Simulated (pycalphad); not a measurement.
## Phase fractions of Al-4.278Cu-1.144Mg (wt.%)

All values are pycalphad results on the COST 507 light-alloy database (1999) (1 atm), not direct measurements. The data set is of 1999 and partly superseded. Phase fractions are per mole of atoms. Diffusion is slow at the low end, where real alloys seldom reach equilibrium.

```
T (K)  liquid    fcc  ALCU_THETA  SPHASE
-----  ------  -----  ----------  ------
920     1.000      -           -       -
880     0.196  0.804           -       -
840     0.043  0.957           -       -
780         -  1.000           -       -
740         -  0.986       0.014       -
700         -  0.972       0.028       -
660         -  0.963       0.037   trace
620         -  0.952       0.033   0.015
580         -  0.944       0.029   0.027
540         -  0.939       0.026   0.035
500         -  0.936       0.023   0.041
460         -  0.934       0.020   0.046
420         -  0.932       0.019   0.049
380         -  0.932       0.018   0.050
```

Database names, with the compositions (at.%) that they take in these runs: ALCU_THETA: Al 67 Cu 32; SPHASE: Al 50 Cu 25 Mg 25.
